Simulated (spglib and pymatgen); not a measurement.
## Sr2Mg17: a form to analyse

Space group P6₃/mmc (No. 194); a = b = 10.4661 Å, c = 10.2711 Å, α = β = 90.00°, γ = 120.00°

```json
[
 {"atom": "Sr", "site": "2d", "symmetry": "-6m2", "x": "0.6667", "y": "0.3333", "z": "0.2500"},
 {"atom": "Sr", "site": "2b", "symmetry": "-6m2", "x": "0.0000", "y": "0.0000", "z": "0.2500"},
 {"atom": "Mg", "site": "12k", "symmetry": ".m.", "x": "0.3326", "y": "0.1663", "z": "0.0216"},
 {"atom": "Mg", "site": "4f", "symmetry": "3m.", "x": "0.3333", "y": "0.6667", "z": "0.1027"},
 {"atom": "Mg", "site": "6g", "symmetry": ".2/m.", "x": "0.5000", "y": "0.5000", "z": "0.5000"},
 {"atom": "Mg", "site": "12j", "symmetry": "m..", "x": "0.0388", "y": "0.3677", "z": "0.2500"}
]
```

Problem. Compute the powder pattern for Ag Kα radiation (λ = 0.560885 Å).

Solution. Simulated powder pattern, Ag Kα, λ = 0.560885 Å (kinematic, ideal powder, no thermal factors, no anomalous dispersion; the 30 strongest lines at most, above 1 %, up to 2θ = 30°):

```
2θ (°)  I/Imax (%)         hkl
------  ----------  ----------
4.73           7.9  (1 0 -1 1)
6.14            11  (1 1 -2 0)
7.76           9.3  (2 0 -2 1)
8.78            47  (1 1 -2 2)
9.90            13  (2 1 -3 1)
10.05          8.1  (1 0 -1 3)
10.65           43  (3 0 -3 0)
11.78           35  (2 0 -2 3)
12.31           58  (2 2 -4 0)
12.36          100  (3 0 -3 2)
12.54           29      (0004)
13.30           16  (2 1 -3 3)
13.82          9.1  (2 2 -4 2)
15.82          8.7  (3 2 -5 1)
16.48           13  (3 0 -3 4)
17.48           21  (4 1 -5 2)
17.60           22  (2 2 -4 4)
18.16           12  (3 2 -5 3)
19.55           22  (3 3 -6 2)
19.85          8.2  (1 1 -2 6)
21.10           10  (4 2 -6 3)
21.40           22  (6 0 -6 0)
21.71           25  (3 0 -3 6)
23.17          9.0  (5 2 -7 2)
24.76           10  (4 4 -8 0)
24.88           16  (6 0 -6 4)
25.03           10  (4 1 -5 6)
26.54           10  (3 3 -6 6)
27.84          7.8  (4 4 -8 4)
29.14          7.9  (6 3 -9 2)
```

Structure: Materials Project mp-1116, relaxed with DFT. Worked out with spglib and pymatgen to 0.01 Å.
